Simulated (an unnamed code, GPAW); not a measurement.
# cyanobenzenedithiol between two Al chains: relaxation, then transmission at several levels

Wanted: T(E) of cyanobenzenedithiol between two Al chains at a relaxed geometry in two programs, beside the unrelaxed structure.

Method: unnamed-code plane waves; relaxation of the junction with the lead ends held; PAW set soft_1, in the first sound run; inputs show where later runs differ, in GPAW 26.7.0 and the unnamed code.

## Step 1: Set-up

The cell holds 27 atoms: 14 Al, 2 S, 7 C, 3 H and 1 N. Cell: a = 13.994 Å, b = 9.000 Å, c = 39.295 Å, α = 90.0°, β = 90.0°, γ = 90.0°. Regions: left lead, 7 atoms (7 Al); channel, 13 atoms (2 S, 7 C, 3 H and 1 N); right lead, 7 atoms (7 Al). Vacuum lies along a and b. The structure is stacked along c, and the current runs across the ab planes.

## Step 2: Relaxation

Transmission follows bond lengths closely, so the atoms between the held lead ends are relaxed first, from a slightly shaken start that lets symmetry break.

File input.yaml:

```yaml
crystal:
  lattice:
    - [13.9935802874, 0.0, 0.0]
    - [0.0, 9.0, 0.0]
    - [0.0, 0.0, 39.2949590928]
  atoms:
    - { symbol: Al, position: [0.5, 0.5, 0.0305382682] }
    - { symbol: Al, position: [0.5, 0.5, 0.0916148046] }
    - { symbol: Al, position: [0.5, 0.5, 0.152691341] }
    - { symbol: Al, position: [0.5, 0.5, 0.2137678775] }
    - { symbol: Al, position: [0.5, 0.5, 0.2748444139] }
    - { symbol: Al, position: [0.5026893366, 0.5025896734, 0.3366575953] }
    - { symbol: Al, position: [0.4976799825, 0.5028900579, 0.3968691032] }
    - { symbol: S, position: [0.3839519942, 0.6412611485, 0.4177928316] }
    - { symbol: C, position: [0.3834073628, 0.6300945808, 0.4624264028] }
    - { symbol: H, position: [0.5359665063, 0.6339084381, 0.4675385896] }
    - { symbol: H, position: [0.2276142411, 0.6317298277, 0.4682224188] }
    - { symbol: C, position: [0.4729379049, 0.6270234659, 0.4808854593] }
    - { symbol: C, position: [0.2999654334, 0.6315038566, 0.4804190074] }
    - { symbol: C, position: [0.4743810207, 0.6312103938, 0.5151378314] }
    - { symbol: C, position: [0.3013147437, 0.6215365366, 0.5168425974] }
    - { symbol: H, position: [0.2313050826, 0.6299166632, 0.5304510369] }
    - { symbol: C, position: [0.5661725239, 0.6241258579, 0.5340817593] }
    - { symbol: C, position: [0.3901984129, 0.6223810269, 0.5355723257] }
    - { symbol: "N", position: [0.6393021107, 0.6251389491, 0.5462331023] }
    - { symbol: S, position: [0.3800565794, 0.621467065, 0.5809667655] }
    - { symbol: Al, position: [0.5016697995, 0.5051151336, 0.6023638385] }
    - { symbol: Al, position: [0.5018545115, 0.5023360674, 0.6641366321] }
    - { symbol: Al, position: [0.5, 0.5, 0.7251555861] }
    - { symbol: Al, position: [0.5, 0.5, 0.7862321225] }
    - { symbol: Al, position: [0.5, 0.5, 0.847308659] }
    - { symbol: Al, position: [0.5, 0.5, 0.9083851954] }
    - { symbol: Al, position: [0.5, 0.5, 0.9694617318] }
kpoints:
  mp_grid: { grid: [1, 1, 2] }
hamiltonian:
  xc: pbe
  pseudopotentials: { kind: paw, paw: { folder: soft_1 } }
scf:
  occupations: { method: fermi_dirac, width: 0.1 }
relax:
  f_tol: 0.03
  max_steps: 80
  constraints: [{ sites: [0, 1, 2, 3, 4, 22, 23, 24, 25, 26] }]
```

The run is started by

```bash
dft run input.yaml --threads 4 --pin off --max-ram 8192MiB --backend cpu --events-out ev --progress --plain --runs-dir out
```

Numbers of over 12 decimals in the logs are rounded to 6 here.

The program printed:

```text
Engine: dft, aarch64-unknown-linux-gnu
Pseudopotentials: kind: paw
Pseudopotential: Al, paw, valence charge 3, recommended cutoff 420 eV (normal), soft_1/Al.paw
Pseudopotential: S, paw, valence charge 6, recommended cutoff 420 eV (normal), soft_1/S.paw
Pseudopotential: C, paw, valence charge 4, recommended cutoff 420 eV (normal), soft_1/C.paw
Pseudopotential: H, paw, valence charge 1, recommended cutoff 420 eV (normal), soft_1/H.paw
Pseudopotential: N, paw, valence charge 5, recommended cutoff 420 eV (normal), soft_1/N.paw
Functional definition: PBE
  parameter kappa = 0.804
  parameter beta = 0.066725
  exchange = pbe_x(kappa = kappa, mu = beta*pi^2/3)
  correlation = pbe_c(beta = beta)
Crystal: 27 atoms, lattice volume = 4948.894 Å³
Basis set: ecut = 420 eV, 96607 PW (Γ), exchange–correlation on 192×128×540 points (8 copies of the dense FFT grid, shifted against one another)
Bands: 72, of which v1, the nominal top of the filled ones, is band 45 counted from 1 (44 counted from 0)
Symmetry: 1 space group operations
Space group: P1 (ITA 1), of the structure as read, at distance tolerance 1.7e-4 Å
k-points: 2
Non-local potential: Al, projectors of the file, l = 0: 2, l = 1: 2, l = 2: 1
Non-local potential: S, projectors of the file, l = 0: 2, l = 1: 2, l = 2: 1
Non-local potential: C, projectors of the file, l = 0: 2, l = 1: 2, l = 2: 1
Non-local potential: H, projectors of the file, l = 0: 2, l = 1: 1
Non-local potential: N, projectors of the file, l = 0: 2, l = 1: 2, l = 2: 1
PAW form: soft (Blöchl's): semilocal exchange-correlation on the pseudo side does not see the compensation charge
PAW one-centre angular grid: Al, 110 points (default); XC on 64 Gauss nodes
PAW one-centre angular grid: S, 110 points (default); XC on 64 Gauss nodes
PAW one-centre angular grid: C, 110 points (default); XC on 64 Gauss nodes
PAW one-centre angular grid: H, 110 points (default); XC on 64 Gauss nodes
PAW one-centre angular grid: N, 110 points (default); XC on 64 Gauss nodes
Initial density: superposition of atomic densities (neutral atoms: chi_scale 0, normalization atom)
Initial wavefunctions: pseudopotential atomic-orbital guess
Functional: x = pbe(κ = 0.804, μ = 0.219515), c = pbe(β = 0.066725)
SCF iter   1: F=—  HF=-11502.194366 eV  |F-HF|=—  |Δ(HF+E_count)|=         —  Δρ=2.63e-2  dr2=1.11e2  ethr=3.10e-3  ⟨swp⟩=10.0  Hψ=848  notcnv=0
preconditioner: auto → LDOS  [metal: Δε(μ)=0.067 eV  Ē_g=5.149 eV  σ=0.100 eV  W_gap=0.16  n_scr=222 (ndim 8)  ℏωp=3.8 eV  f_vac=0.697  D(μ)=28.08/eV (n_scr^D=90)  β→1.0]
SCF iter   2: F=—  HF=-11491.850760 eV  |F-HF|=—  |Δ(HF+E_count)|=    1.03e1  Δρ=1.52e-2  dr2=1.20e1  ethr=3.10e-3  ⟨swp⟩=16.0  Hψ=889  notcnv=0  defer=8
SCF iter   3: F=—  HF=-11490.281373 eV  |F-HF|=—  |Δ(HF+E_count)|=    1.57e0  Δρ=6.81e-3  dr2=4.79e0  ethr=3.10e-3  ⟨swp⟩=9.0  Hψ=489  notcnv=0  defer=9
SCF iter   4: F=—  HF=-11489.525877 eV  |F-HF|=—  |Δ(HF+E_count)|=   7.55e-1  Δρ=2.62e-3  dr2=8.71e-1  ethr=3.10e-3  ⟨swp⟩=5.5  Hψ=334  notcnv=0  defer=3
SCF iter   5: F=—  HF=-11489.477851 eV  |F-HF|=—  |Δ(HF+E_count)|=   4.80e-2  Δρ=1.36e-3  dr2=3.29e-1  ethr=9.68e-4  ⟨swp⟩=5.0  Hψ=304  notcnv=0  defer=6
SCF iter   6: F=—  HF=-11489.455367 eV  |F-HF|=—  |Δ(HF+E_count)|=   2.25e-2  Δρ=8.03e-4  dr2=5.50e-2  ethr=3.65e-4  ⟨swp⟩=6.5  Hψ=328  notcnv=0  defer=5
SCF iter   7: F=—  HF=-11489.446538 eV  |F-HF|=—  |Δ(HF+E_count)|=   8.83e-3  Δρ=2.88e-4  dr2=1.25e-2  ethr=6.11e-5  ⟨swp⟩=4.0  Hψ=311  notcnv=0  defer=4
SCF iter   8: F=—  HF=-11489.447304 eV  |F-HF|=—  |Δ(HF+E_count)|=   7.66e-4  Δρ=2.02e-4  dr2=4.84e-3  ethr=1.39e-5  ⟨swp⟩=3.5  Hψ=252  notcnv=0  defer=4
SCF iter   9: F=—  HF=-11489.447009 eV  |F-HF|=—  |Δ(HF+E_count)|=   2.95e-4  Δρ=6.87e-5  dr2=6.45e-4  ethr=5.37e-6  ⟨swp⟩=2.5  Hψ=247  notcnv=0  defer=3
SCF iter  10: F=—  HF=-11489.447006 eV  |F-HF|=—  |Δ(HF+E_count)|=   2.79e-6  Δρ=2.65e-5  dr2=8.87e-5  ethr=7.17e-7  ⟨swp⟩=2.0  Hψ=222  notcnv=0  defer=3
SCF iter  11: F=-11489.447018 eV  HF=-11489.447024 eV  |F-HF|=6.44e-6  |Δ(HF+E_count)|=   1.83e-5  Δρ=1.28e-5  dr2=2.22e-5  ethr=2.50e-8  ⟨swp⟩=5.0  Hψ=516  notcnv=0
SCF 1 converged in 11 iterations: F = -11489.447018 eV  dr2 = 2.22e-5
  greatest PAW one-centre occupation: 0.858 electrons in one spin orbital (limit 2), on the S atom at site 19 (counted from 0), in its partial waves of l = 0
relax step   1: F+E_penalty+E_count = -11489.44701785 eV  Δ(F+E_penalty+E_count) = +0.000e0 eV  max|allowed force component| = 5.101e0 eV/Å  Δτ_max = 0.0000 Å  (11 SCF iters, dr2 threshold 2.25e-5 eV, accepted)
Initial density: handed on by an earlier stage of this run
Initial wavefunctions: those handed on with the density
iter 1 solved again at ethr=7.42e-4 eV; its pass at ethr=3.10e-3 eV (dr2=6.68e-1 eV) is discarded
SCF iter   1: F=—  HF=-11490.335007 eV  |F-HF|=—  |Δ(HF+E_count)|=         —  Δρ=2.75e-3  dr2=6.66e-1  ethr=7.42e-4  ⟨swp⟩=2.5  Hψ=579  notcnv=0  defer=4
preconditioner: auto → LDOS  [metal: Δε(μ)=0.106 eV  Ē_g=5.770 eV  σ=0.100 eV  W_gap=0.25  n_scr=222 (ndim 8)  ℏωp=4.5 eV  f_vac=0.729  D(μ)=22.10/eV (n_scr^D=64)  β→1.0]
SCF iter   2: F=—  HF=-11490.308279 eV  |F-HF|=—  |Δ(HF+E_count)|=   2.67e-2  Δρ=2.20e-3  dr2=3.79e-1  ethr=7.40e-4  ⟨swp⟩=4.0  Hψ=312  notcnv=0  defer=3
SCF iter   3: F=—  HF=-11490.251706 eV  |F-HF|=—  |Δ(HF+E_count)|=   5.66e-2  Δρ=1.08e-3  dr2=1.05e-1  ethr=4.21e-4  ⟨swp⟩=4.5  Hψ=323  notcnv=0  defer=3
SCF iter   4: F=—  HF=-11490.234111 eV  |F-HF|=—  |Δ(HF+E_count)|=   1.76e-2  Δρ=2.76e-4  dr2=1.33e-2  ethr=1.16e-4  ⟨swp⟩=2.0  Hψ=245  notcnv=0  defer=2
SCF iter   5: F=—  HF=-11490.233396 eV  |F-HF|=—  |Δ(HF+E_count)|=   7.15e-4  Δρ=1.85e-4  dr2=3.67e-3  ethr=1.48e-5  ⟨swp⟩=2.0  Hψ=186  notcnv=0  defer=2
SCF iter   6: F=—  HF=-11490.233148 eV  |F-HF|=—  |Δ(HF+E_count)|=   2.48e-4  Δρ=7.97e-5  dr2=7.49e-4  ethr=4.08e-6  ⟨swp⟩=2.0  Hψ=206  notcnv=0  defer=2
SCF iter   7: F=—  HF=-11490.233174 eV  |F-HF|=—  |Δ(HF+E_count)|=   2.56e-5  Δρ=3.42e-5  dr2=1.80e-4  ethr=8.32e-7  ⟨swp⟩=2.5  Hψ=232  notcnv=0  defer=2
SCF iter   8: F=-11490.233168 eV  HF=-11490.233188 eV  |F-HF|=1.97e-5  |Δ(HF+E_count)|=   1.38e-5  Δρ=1.73e-5  dr2=3.95e-5  ethr=1.11e-7  ⟨swp⟩=3.0  Hψ=527  notcnv=0
SCF 2 converged in 8 iterations: F = -11490.233168 eV  dr2 = 3.95e-5
relax step   2: F+E_penalty+E_count = -11490.23316781 eV  Δ(F+E_penalty+E_count) = -7.861e-1 eV  max|allowed force component| = 1.724e0 eV/Å  Δτ_max = 0.1949 Å  (8 SCF iters, dr2 threshold 1.00e-4 eV, accepted)
iter 1 solved again at ethr=5.52e-4 eV; its pass at ethr=3.10e-3 eV (dr2=4.97e-1 eV) is discarded
[...]
relax step  32: F+E_penalty+E_count = -11491.61779887 eV  Δ(F+E_penalty+E_count) = -5.760e-3 eV  max|allowed force component| = 1.093e-1 eV/Å  Δτ_max = 0.1946 Å  (8 SCF iters, dr2 threshold 8.75e-6 eV, accepted)
relax step  33: F+E_penalty+E_count = -11491.62105812 eV  Δ(F+E_penalty+E_count) = -3.259e-3 eV  max|allowed force component| = 1.024e-1 eV/Å  Δτ_max = 0.1985 Å  (8 SCF iters, dr2 threshold 5.95e-6 eV, accepted)
relax step  34: F+E_penalty+E_count = -11491.62338159 eV  Δ(F+E_penalty+E_count) = -2.323e-3 eV  max|allowed force component| = 8.563e-2 eV/Å  Δτ_max = 0.1155 Å  (7 SCF iters, dr2 threshold 7.12e-6 eV, accepted)
relax step  35: F+E_penalty+E_count = -11491.62578067 eV  Δ(F+E_penalty+E_count) = -2.399e-3 eV  max|allowed force component| = 5.557e-2 eV/Å  Δτ_max = 0.1498 Å  (8 SCF iters, dr2 threshold 5.13e-6 eV, accepted)
relax step  36: F+E_penalty+E_count = -11491.62685442 eV  Δ(F+E_penalty+E_count) = -1.074e-3 eV  max|allowed force component| = 4.396e-2 eV/Å  Δτ_max = 0.1119 Å  (8 SCF iters, dr2 threshold 1.30e-6 eV, accepted)
relax step  37: F+E_penalty+E_count = -11491.62765874 eV  Δ(F+E_penalty+E_count) = -8.043e-4 eV  max|allowed force component| = 3.096e-2 eV/Å  Δτ_max = 0.0917 Å  (9 SCF iters, accepted)
relax step  38: F+E_penalty+E_count = -11491.62832944 eV  Δ(F+E_penalty+E_count) = -6.707e-4 eV  max|allowed force component| = 3.519e-2 eV/Å  Δτ_max = 0.1033 Å  (9 SCF iters, accepted)
relax step  39: F+E_penalty+E_count = -11491.62871001 eV  Δ(F+E_penalty+E_count) = -3.806e-4 eV  max|allowed force component| = 3.868e-2 eV/Å  Δτ_max = 0.0449 Å  (9 SCF iters, accepted)
relax step  40: F+E_penalty+E_count = -11491.62896607 eV  Δ(F+E_penalty+E_count) = -2.561e-4 eV  max|allowed force component| = 2.226e-2 eV/Å  Δτ_max = 0.0333 Å  (7 SCF iters, dr2 threshold 1.50e-6 eV, accepted)
iter 1 solved again at ethr=1.04e-9 eV; its pass at ethr=3.10e-3 eV (dr2=9.36e-7 eV) is discarded
SCF iter   1: F=—  HF=-11491.629197 eV  |F-HF|=—  |Δ(HF+E_count)|=         —  Δρ=2.68e-6  dr2=9.41e-7  ethr=1.04e-9  ⟨swp⟩=1.5  Hψ=359  notcnv=0  defer=3
preconditioner: auto → LDOS  [metal: Δε(μ)=0.063 eV  Ē_g=5.606 eV  σ=0.100 eV  W_gap=0.16  n_scr=222 (ndim 8)  ℏωp=4.4 eV  f_vac=0.730  D(μ)=18.71/eV (n_scr^D=38)  β→1.0]
SCF iter   2: F=—  HF=-11491.628967 eV  |F-HF|=—  |Δ(HF+E_count)|=   2.30e-4  Δρ=4.22e-6  dr2=1.65e-6  ethr=1.04e-9  ⟨swp⟩=3.0  Hψ=346  notcnv=0  defer=3
SCF iter   3: F=—  HF=-11491.628967 eV  |F-HF|=—  |Δ(HF+E_count)|=   3.10e-7  Δρ=1.00e-6  dr2=1.18e-7  ethr=1.04e-9  ⟨swp⟩=2.0  Hψ=212  notcnv=0  defer=3
SCF iter   4: F=-11491.628967 eV  HF=-11491.628967 eV  |F-HF|=4.49e-8  |Δ(HF+E_count)|=   2.27e-8  Δρ=8.42e-7  dr2=6.01e-8  ethr=1.11e-10  ⟨swp⟩=5.0  Hψ=494  notcnv=0
SCF 41 converged in 4 iterations: F = -11491.628967 eV  dr2 = 6.01e-8
relax step  41: F+E_penalty+E_count = -11491.62896668 eV  Δ(F+E_penalty+E_count) = -6.111e-7 eV  max|allowed force component| = 2.184e-2 eV/Å  Δτ_max = 0.0000 Å  (4 SCF iters, accepted)
NSCF: frozen V_eff on 2 k-points
the band table was solved once a step of the walk had ended and its energy, with any forces and stress, was formed, with the checks that follow a solve (991 applications of the Hamiltonian). They found nothing against the state; the energy, forces and stress were not computed again (output.eigenvalues in the input reference)
SCF converged after 4 iterations
Free energy (F): -11491.628967 eV
Harris-Foulkes:  -11491.628967 eV  (|F-HF|=4.49e-8)
Internal energy: -11491.014077 eV  (E = F + TS)
E sigma→0 (E₀):  -11491.321522 eV
Entropy (-TS):   -0.614890 eV (-22.774 meV/atom)
Fermi energy:    -3.201880 eV
--- Per-component energies (eV) ---
  E_band       = -852.974165
  E_kinetic    = 1251.222865
  E_local      = -14616.330588  (includes V_loc(G=0)·N_el)
  E_nonlocal   = 425.434389
  E_hartree    = 6628.756638
  E_xc         = -1073.540145
  E_vxc        = -1023.676483  (∫ρ·V_xc dr)
  E_paw        = -8620.326795  (= ΣΔE_a)
  E_vpaw       = -147.135119  (= ΣTr[D̂ρ^β])
  E_aug_tail   = -0.002258  (compensation charges beyond the density's cutoff)
  E_ewald      = 4513.771817
  E_smearing   = -0.614890  (= −TS)
  E_closure    = -0.000000  (closes the sum)
  Σ components = -11491.628967   (vs F -11491.628967, Δ=0.00e0)
--- Forces (eV/Å), atoms counted from 1 ---
  atom   1  Al     0.00016295    -0.00219117    -0.01295166
  atom   2  Al     0.02369323     0.02428634    -0.05011266
  atom   3  Al    -0.06587602    -0.05337095    -0.02942297
  atom   4  Al     0.08677705     0.06902591    -0.21458974
  atom   5  Al    -0.03737839    -0.04029155     0.68995087
  atom   6  Al    -0.00042033    -0.00172511    -0.00075295
  atom   7  Al    -0.00547954    -0.00581863    -0.00441905
  atom   8  S      0.00599329     0.00821700    -0.00093166
  atom   9  C      0.00037234     0.00146255     0.01423407
  atom  10  H     -0.00757349    -0.00278753     0.00535510
  atom  11  H      0.00570787     0.00044420     0.00842440
  atom  12  C      0.00806902    -0.00024048    -0.02039342
  atom  13  C     -0.00461880    -0.00506170    -0.01099830
  atom  14  C     -0.00642346     0.00173682     0.01237017
  atom  15  C     -0.01209227    -0.00576995     0.00640476
  atom  16  H      0.00538384     0.00377054    -0.00187077
  atom  17  C     -0.00946365    -0.00239410     0.02184026
  atom  18  C      0.01065755    -0.00298454    -0.01126203
  atom  19  N      0.00388984     0.00380928    -0.01872985
  atom  20  S      0.00677743     0.00367290     0.00928932
  atom  21  Al    -0.00798784    -0.00302098    -0.00716327
  atom  22  Al    -0.00036440    -0.00303122     0.00052344
  atom  23  Al    -0.00574337     0.05886595    -0.97807021
  atom  24  Al    -0.00547314    -0.00438150     0.41191431
  atom  25  Al     0.02386052    -0.07316564     0.11114309
  atom  26  Al    -0.01025864     0.05079523     0.03737863
  atom  27  Al    -0.00209007    -0.02017517     0.03279787
  max |Σ_I F_I| component: 3.23e-4 eV/Å
--- Band table (eV) ---
  k-point 0: bands = [... 41 lower, -3.5362, -3.4290, -3.3895, -3.2574, -3.1813, -3.0066, -2.9248, -2.7913, ... 23 higher]
  k-point 1: bands = [... 41 lower, -3.5364, -3.4328, -3.3885, -3.2473, -3.1838, -3.0305, -2.9182, -2.7141, ... 23 higher]
--- Relaxed structure (41 steps of the walk, 41 accepted, 0 SCFs on fresh bases) ---
  F+E_penalty+E_count = -11491.62896668 eV   max|allowed force component| = 2.184e-2 eV/Å
  atoms:
    - { symbol: Al, position: [0.500000, 0.500000, 0.030538] }
    - { symbol: Al, position: [0.500000, 0.500000, 0.091615] }
    - { symbol: Al, position: [0.500000, 0.500000, 0.152691341] }
    - { symbol: Al, position: [0.500000, 0.500000, 0.213768] }
    - { symbol: Al, position: [0.500000, 0.500000, 0.274844] }
    - { symbol: Al, position: [0.568482, 0.568183, 0.333381] }
    - { symbol: Al, position: [0.506962, 0.479314, 0.393307] }
    - { symbol: S, position: [0.579991, 0.616182, 0.434605] }
    - { symbol: C, position: [0.532036, 0.562720, 0.474623] }
    - { symbol: H, position: [0.659946, 0.629714, 0.501287] }
    - { symbol: H, position: [0.393560, 0.487935, 0.456916] }
    - { symbol: C, position: [0.587754, 0.585541, 0.503608] }
    - { symbol: C, position: [0.438879, 0.505252, 0.479209] }
    - { symbol: C, position: [0.550566, 0.553317, 0.536116] }
    - { symbol: C, position: [0.402422, 0.471797, 0.511181] }
    - { symbol: H, position: [0.329922, 0.428696, 0.513579] }
    - { symbol: C, position: [0.599673, 0.576501, 0.566689] }
    - { symbol: C, position: [0.456070, 0.495829, 0.540965] }
    - { symbol: N, position: [0.622105, 0.586947, 0.595601] }
    - { symbol: S, position: [0.405759, 0.458918, 0.581051] }
    - { symbol: Al, position: [0.505339, 0.540130, 0.624917] }
    - { symbol: Al, position: [0.467130, 0.692489, 0.679410] }
    - { symbol: Al, position: [0.500000, 0.500000, 0.725156] }
    - { symbol: Al, position: [0.500000, 0.500000, 0.786232] }
    - { symbol: Al, position: [0.500000, 0.500000, 0.847308659] }
    - { symbol: Al, position: [0.500000, 0.500000, 0.908385] }
    - { symbol: Al, position: [0.500000, 0.500000, 0.969462] }
```

It took 9.6 min on 4 threads of Arm Neoverse V1, shared host; peak memory 4.8 GiB; 37 min of CPU time.

The steps of the relaxation (22 of 41):

```tsv
step	energy less that of the first step (eV)	largest force component (eV/Å)
1	0.0000	5.1010
3	-1.1535	0.8058
5	-1.3967	0.1166
7	-1.5315	0.3958
9	-1.7442	0.8110
11	-1.8804	0.1938
12	-1.9279	0.3711
14	-2.0096	0.1770
16	-2.0641	0.1034
18	-2.0767	0.0637
20	-2.0841	0.0967
22	-2.0907	0.1740
24	-2.1090	0.2021
26	-2.1214	0.2686
28	-2.1434	0.1547
30	-2.1570	0.1880
31	-2.1650	0.1326
33	-2.1740	0.1024
35	-2.1788	0.0556
37	-2.1806	0.0310
39	-2.1817	0.0387
41	-2.1819	0.0218
```

The atoms that moved most (Å):

```tsv
atom	dx	dy	dz	length
S8	2.743	-0.226	0.661	2.831
H11	2.322	-1.294	-0.444	2.695
H16	1.380	-1.811	-0.663	2.371
C13	1.944	-1.136	-0.048	2.252
C9	2.080	-0.606	0.479	2.219
H10	1.735	-0.038	1.326	2.184
N19	-0.241	-0.344	1.940	1.985
C15	1.415	-1.348	-0.222	1.967
```

Final coordinates:

```cif
data_structure
_symmetry_space_group_name_H-M 'P 1'
_symmetry_Int_Tables_number 1
_cell_length_a 13.9936
_cell_length_b 9.0000
_cell_length_c 39.2950
_cell_angle_alpha 90.000
_cell_angle_beta 90.000
_cell_angle_gamma 90.000
_cell_volume 4948.89
loop_
_atom_site_label
_atom_site_type_symbol
_atom_site_fract_x
_atom_site_fract_y
_atom_site_fract_z
_atom_site_occupancy
Al1 Al 0.50000 0.50000 0.03054 1
Al2 Al 0.50000 0.50000 0.09161 1
Al3 Al 0.50000 0.50000 0.15269 1
Al4 Al 0.50000 0.50000 0.21377 1
Al5 Al 0.50000 0.50000 0.27484 1
Al6 Al 0.56848 0.56818 0.33338 1
Al7 Al 0.50696 0.47931 0.39331 1
S8 S 0.57999 0.61618 0.43461 1
C9 C 0.53204 0.56272 0.47462 1
H10 H 0.65995 0.62971 0.50129 1
H11 H 0.39356 0.48793 0.45692 1
C12 C 0.58775 0.58554 0.50361 1
C13 C 0.43888 0.50525 0.47921 1
C14 C 0.55057 0.55332 0.53612 1
C15 C 0.40242 0.47180 0.51118 1
H16 H 0.32992 0.42870 0.51358 1
C17 C 0.59967 0.57650 0.56669 1
C18 C 0.45607 0.49583 0.54096 1
N19 N 0.62210 0.58695 0.59560 1
S20 S 0.40576 0.45892 0.58105 1
Al21 Al 0.50534 0.54013 0.62492 1
Al22 Al 0.46713 0.69249 0.67941 1
Al23 Al 0.50000 0.50000 0.72516 1
Al24 Al 0.50000 0.50000 0.78623 1
Al25 Al 0.50000 0.50000 0.84731 1
Al26 Al 0.50000 0.50000 0.90839 1
Al27 Al 0.50000 0.50000 0.96946 1
```

This step gave:

```
free energy         : -11491.6290 eV
smearing term TS    : 0.6149 eV
symmetry operations : 1
```

The relaxation lowered the energy of the cell by 2.18 eV.

(Continued in part 2 of 4.)

[Logs are printed without paths, hosts, clocks, repeated set-up lines and the standing remarks that a program may print on its own settings, such as how far it seeks lower states.]

[Hosts, paths, dates, database ids (printed as entryN), source tags and the programs' standing remarks are cut or masked in the printed files.]
